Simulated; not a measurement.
## BaSrYSbO6 (F-43m): how G0W0 depends on its starting point

One-shot GW is not self-consistent; how far does the start matter for BaSrYSbO6 (F-43m)?

Calculated with an electronic-structure code; G0W0 on several functionals, plane waves, PAW.

Report form: the programs' logs are mostly left out.

In doubt: masses and optical values from hybrid runs of this build are listed as unsure, which bears on the screening that GW takes from such a start.

### 1. The starting structure

The structure is cubic, space group F-43m (No. 216). The conventional cell has a = 8.465 Å, b = 8.465 Å, c = 8.465 Å, α = 90.00°, β = 90.00°, γ = 90.00°. Nearest to Ba lie 12 O at 2.99 Å. Sr has 12 O at 2.99 Å nearest. Nearest to Y lie 6 O at 2.23 Å. Nearest to Sb lie 6 O at 2.01 Å. Nearest to O lie 1 Sb at 2.01 Å and 1 Y at 2.23 Å and 2 Sr at 2.99 Å and 2 Ba at 2.99 Å. Farther neighbours and most contacts between anions are not listed.

The cell and positions are those that the Materials Project relaxed with its own functionals (PBE, PBE+U or r2SCAN), kept fixed. Spin-orbit coupling is left out unless a step names it.

### 2. G0W0 on PBE

G0W0 replaces the xc potential by the self-energy, built once from these orbitals. Only a window of levels is corrected, while the sums run over the empty bands that the input names. This step takes PAW set soft_1 files.

This step: G0W0 on PBE, plane waves, PAW; PAW set soft_1.

input.yaml

```yaml
crystal:
  lattice:
    - [0.0, 4.23260211, 4.23260211]
    - [4.23260211, 0.0, 4.23260211]
    - [4.23260211, 4.23260211, 0.0]
  atoms:
    - { symbol: Ba, position: [0.25, 0.25, 0.25] }
    - { symbol: Sr, position: [0.75, 0.75, 0.75] }
    - { symbol: "Y", position: [0.5, 0.5, 0.5] }
    - { symbol: Sb, position: [0.0, 0.0, 0.0] }
    - { symbol: O, position: [0.76308336, 0.23691664, 0.23691664] }
    - { symbol: O, position: [0.23691664, 0.76308336, 0.76308336] }
    - { symbol: O, position: [0.76308336, 0.76308336, 0.23691664] }
    - { symbol: O, position: [0.23691664, 0.23691664, 0.76308336] }
    - { symbol: O, position: [0.23691664, 0.76308336, 0.23691664] }
    - { symbol: O, position: [0.76308336, 0.23691664, 0.76308336] }
kpoints:
  mp_grid: { grid: [4, 4, 4] }
hamiltonian:
  xc: pbe
  pseudopotentials: { kind: paw, paw: { folder: soft_1 } }
scf:
  occupations: { method: fixed }
gw:
  n_empty_bands: 831
  ecut_chi: 180.0
  qp_bands: [v3, c3]
  qp_kpoints: band_edges
  screening: { model: contour_deformation }
```

Started as:

```
dft run input.yaml --threads 2 --pin off --max-ram 92160MiB --backend cuda --events-out ev --progress --plain --runs-dir out --devices 1 --max-vram 13GiB
```

Elapsed: 79 s, on 1 × NVIDIA H100 80GB HBM3 (shared by 6 runs) with 2 threads of AMD EPYC 7R13 (Zen 3), shared host; peak memory 2.6 GiB; 1.9 min of CPU time.

This step gave:

| Property | Result |
| --- | --- |
| bands summed | 872 |
| RPA ε∞ on this mesh (eigenvalues) | 3.935, 3.935, 3.935 |
| plane waves in the screening matrix | 869 |
| q-points in the mesh | 64 |
| G0W0 gap on the mesh | 5.252 eV |
| k of the valence top | 0, 0, 0 |
| k of the conduction bottom | 0, 0, 0 |
| starting gap on the mesh | 3.569 eV |
| Z at the valence top | 0.7498 |
| Z at the conduction bottom | 0.8164 |
| least direct G0W0 gap on the computed points | 5.252 eV |

The gap on the mesh goes from 3.57 eV to 5.25 eV, a correction of +1.68 eV. Between the two edge states, bare exchange in place of the xc potential would open the gap by 10.05 eV, and correlation takes back 8.36 eV.

### 3. G0W0 on HSE06

One-shot GW remembers its start. Another functional's orbitals and levels show by how much.

This step: G0W0 on HSE06, plane waves, PAW; PAW set soft_1.

input.yaml: that of step 2 with these lines changed.

```diff
@@ -19,3 +19,3 @@
 hamiltonian:
-  xc: pbe
+  xc: hse06
   pseudopotentials: { kind: paw, paw: { folder: soft_1 } }
```

It took 2.3 min on 1 × NVIDIA H100 80GB HBM3 (shared by 6 runs) with 2 threads; peak memory 2.9 GiB; 3.1 min of CPU time.

This step gave:

- bands summed: 872
- RPA ε∞ on this mesh (eigenvalues): 3.234, 3.234, 3.234
- plane waves in the screening matrix: 869
- q-points in the mesh: 64
- G0W0 gap on the mesh: 6.013 eV
- k of the valence top: 0, 0, 0
- k of the conduction bottom: 0, 0, 0
- starting gap on the mesh: 5.209 eV
- Z at the valence top: 0.7853
- Z at the conduction bottom: 0.8459
- least direct G0W0 gap on the computed points: 6.013 eV

Against the run with 4×4×4 mesh, 831 empty bands, screening to 180 eV, PAW set soft_1 files on PBE, the gap moves by +0.76 eV, while the start moved by +1.64 eV.

### 4. G0W0 on PBE0

This step: G0W0 on PBE0, plane waves, PAW; PAW set soft_1.

input.yaml: that of step 3 with these lines changed.

```diff
@@ -19,3 +19,3 @@
 hamiltonian:
-  xc: hse06
+  xc: pbe0
   pseudopotentials: { kind: paw, paw: { folder: soft_1 } }
```

It took 2.1 min on 1 × NVIDIA H100 80GB HBM3 (shared by 6 runs) with 2 threads; peak memory 2.9 GiB; 2.8 min of CPU time.

This step gave:

| Quantity | Value |
| --- | --- |
| bands summed | 872 |
| RPA ε∞ on this mesh (eigenvalues) | 3.090, 3.090, 3.090 |
| plane waves in the screening matrix | 869 |
| G0W0 gap on the mesh | 6.229 eV |
| k of the valence top | 0, 0, 0 |
| k of the conduction bottom | 0, 0, 0 |
| starting gap on the mesh | 5.945 eV |
| least direct G0W0 gap on the computed points | 6.229 eV |

Against the run with 4×4×4 mesh, 831 empty bands, screening to 180 eV, PAW set soft_1 files on HSE06, the gap moves by +0.22 eV, while the start moved by +0.74 eV.

### 5. Side by side

All on the 4×4×4 mesh with 831 empty bands and screening to 180 eV. Times are wall times on 1 × NVIDIA H100 80GB HBM3 (shared by 6 runs) with 2 threads of AMD EPYC 7R13 (Zen 3), shared host, good to a factor of about two.

| start | starting gap (eV) | shift (eV) | G0W0 gap (eV) | RPA ε∞ (harmonic mean) | Z (valence, conduction) | time |
| --- | --- | --- | --- | --- | --- | --- |
| PBE | 3.57 | +1.68 | 5.25 | 3.94 | 0.75, 0.82 | 79 s |
| HSE06 | 5.21 | +0.80 | 6.01 | 3.23 | 0.79, 0.85 | 2.3 min |
| PBE0 | 5.94 | +0.28 | 6.23 | 3.09 | 0.80, 0.85 | 2.1 min |

The parts of the quasiparticle energy at the two band edges (eV; QP = start + Σx + Σc − Vxc):

| run | edge | start | Σx | Σc | Vxc | Z | QP |
| --- | --- | --- | --- | --- | --- | --- | --- |
| PBE | valence top | 8.83 | -25.91 | 4.50 | -20.52 | 0.75 | 7.93 |
| PBE | conduction bottom | 12.39 | -12.33 | -3.86 | -16.98 | 0.82 | 13.18 |
| HSE06 | valence top | 7.71 | -25.94 | 4.03 | -21.69 | 0.79 | 7.49 |
| HSE06 | conduction bottom | 12.91 | -11.51 | -3.76 | -15.85 | 0.85 | 13.50 |
| PBE0 | valence top | 7.31 | -25.94 | 3.89 | -22.09 | 0.80 | 7.35 |
| PBE0 | conduction bottom | 13.26 | -11.45 | -3.67 | -15.45 | 0.85 | 13.58 |

For a hybrid start, Vxc holds its share of exact exchange.

### 6. Outcome

```yaml
g0w0_pbe: 5.25 eV (start 3.57 eV)
g0w0_hse06: 6.01 eV (start 5.21 eV)
g0w0_pbe0: 6.23 eV (start 5.94 eV)
known_limits: not at the basis limit; no spin-orbit coupling
```

In words: The starting gaps span 2.38 eV and the G0W0 gaps 0.98 eV. Between PBE and PBE0, 0.98 eV of the 2.38 eV survives, 41 %. PBE0 screens less than PBE (ε∞ 3.09 against 3.94). Of the 0.98 eV by which its G0W0 gap is higher, the correlation part gives +0.80 eV, and exchange with the one-particle terms, which follow the orbitals, +0.18 eV. The smallest correction, +0.28 eV, is on PBE0, the start nearest to reproducing itself. Bands and cutoff are finite, so the gap is not at the basis limit. The miss can reach some tenths of an eV and take either sign; the mesh is an error of its own. The many-body steps are scalar-relativistic: spin-orbit coupling is not in them.

[Paths, hosts, dates, memory and timing lines, banners, echoed tables and standing remarks are left out of the program output.]

[Logs are printed without paths, hosts, clocks, repeated set-up lines and the standing remarks that a program may print on its own settings, such as how far it seeks lower states.]

[Runs of the session that timed out or met a known fault of the program may be left out.]

[Cells called generated may have been cut or substituted from an entry of the Crystallography Open Database or the Materials Project.]

[Hosts, paths, dates, database ids (printed as entryN), source tags and the programs' standing remarks are cut or masked in the printed files.]
